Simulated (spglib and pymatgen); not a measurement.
# InBiO3 structure problem

This cell was written in a non-standard basis with a shifted origin.

```
CELL_PARAMETERS angstrom
      0.00000     8.20361     0.00000
      0.00000    -8.20361     5.67835
      6.09561     8.20361     0.00000
ATOMIC_POSITIONS crystal
  Bi 0.30864 0.97901 0.49563
  Bi 0.71826 0.47901 0.08601
  Bi 0.28444 0.45481 0.99563
  Bi 0.69406 0.95481 0.58601
  In 0.50135 0.96691 0.04082
  In 0.00135 0.96691 0.04082
  In 0.50135 0.46691 0.54082
  In 0.00135 0.46691 0.54082
  O  0.29903 0.63903 0.85684
  O  0.91587 0.63903 0.85684
  O  0.57163 0.79479 0.35684
  O  0.04791 0.13903 0.72480
  O  0.56862 0.83373 0.09037
  O  0.70367 0.29479 0.22480
  O  0.08683 0.29479 0.22480
  O  0.95479 0.79479 0.35684
  O  0.43408 0.10009 0.99127
  O  0.16772 0.33373 0.49127
  O  0.83498 0.60009 0.59037
  O  0.43107 0.13903 0.72480
```

Question: Determine the space group and list the independent atoms.

Answer: Orthorhombic, point group mmm, Pearson symbol oP20; the primitive cell holds 20 atoms. Sites, in one of the equivalent choices of origin:

Space group Pnma (No. 62); a = 6.096 Å, b = 8.204 Å, c = 5.678 Å, α = β = γ = 90.00°

| atom | site | symmetry | x | y | z |
|---|---|---|---|---|---|
| In | 4b | -1 | 0.0000 | 0.0000 | 0.5000 |
| Bi | 4c | .m. | 0.4548 | 0.2500 | 0.4879 |
| O | 4c | .m. | 0.0495 | 0.2500 | 0.6332 |
| O | 8d | 1 | 0.1840 | 0.0584 | 0.1721 |

Coordinates from mp-561102 of the Materials Project (computed, not measured). Analysis: spglib and pymatgen, 0.01 Å.
